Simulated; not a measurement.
## Cost against accuracy: kpoints.mp_grid.grid for CdPbS2 (P1, 4 atoms in the cell)

```xyz
4
Lattice="2.0393 1.1774 6.6226 -2.0393 1.1774 6.6226 0.0000 -2.3548 6.6226" Properties=species:S:1:pos:R:3 pbc="T T T"
Cd    -0.0001     0.0088    -0.0371
Pb     0.0054     0.0457     9.9312
S      0.0048    -0.0471    14.7633
S     -0.0100    -0.0074     5.1443
```

Computed with PBE0, default PAW files made with PBE (plane waves).

Base settings: basis.ecutwfc = 420 eV; kpoints.mp_grid.grid = 4 4 4; hamiltonian.xc = pbe0; hamiltonian.pseudopotentials = {kind: paw} (the program's default PAW files); scf.occupations.method = fixed.

Misses are taken against the tightest run, 5 5 5, which need not be fully converged itself. The energy is the free energy per atom.

Core times come from one kind of shared machine and are given to one figure; runs under 30 s give none.

The starting cell comes from a database of computed structures (which also holds hypothetical and non-ambient phases and stackings), without a prior relaxation at this level. Its atoms were displaced at random from the sites of space group no. 166. The program's pressure includes its estimate of the finite-basis (Pulay) stress.

The runs (kpoints.mp_grid.grid): 1 1 1 | 2 2 2 | 3 3 3 | 4 4 4 | 5 5 5.

### Question
Which is the coarsest setting among those run that, with all tighter ones, holds the energy within 20 meV/atom of the reference, and what does it save?

### Answer
3 3 3, off by 12 meV/atom; it needs about 0.2 of the reference's time.

### Question
Which is the coarsest setting among those run that, with all tighter ones, holds the energy within 10 meV/atom of the reference, and what does it save?

### Answer
4 4 4, off by 2.4 meV/atom; its saving against the reference is no more than about a factor of 2 in time.

### Question
What does the step from 3 3 3 to 4 4 4 buy?

### Answer
It takes the miss in the energy from 12 to 2.4 meV/atom, for roughly 3 times the time.

```tsv
kpoints.mp_grid.grid	energy less reference (meV/atom)	pressure less reference (GPa)	largest difference in the force on any atom (eV/Å)	core time / reference (rough)
1 1 1	2122.55	18.94	1.057	–
2 2 2	102.92	0.93	0.683	0.07
3 3 3	-11.91	-0.37	0.175	0.2
4 4 4	2.36	-0.04	0.003	0.5
5 5 5	0.00	0.00	0.000	1
```

Keys are those of the program.
